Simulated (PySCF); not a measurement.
Bonds broken one at a time in the series Al I-H. All species are isolated molecules in the gas phase. Strings in code marks are SMILES.

These are PBE-D3(BJ)/def2-TZVP // PBE0-D3(BJ)/def2-TZVP in PySCF values and carry that method's errors. 

```tsv
species	dipole moment (D)
whole molecule (`[I][Al]([I])[I]`)	0.00
radical fragment (`[I][Al][I]`)	0.89
whole molecule (`[I][AlH][I]`)	0.44
radical fragment (`[AlH][I]`)	1.15
whole molecule (`[AlH2][I]`)	[?]
radical fragment (`[AlH2]`)	0.39
whole molecule (`[AlH3]`)	0.00
```

### Question
What belongs in the gaps?

### Answer

- whole molecule (`[AlH2][I]`), dipole moment (D): 0.84
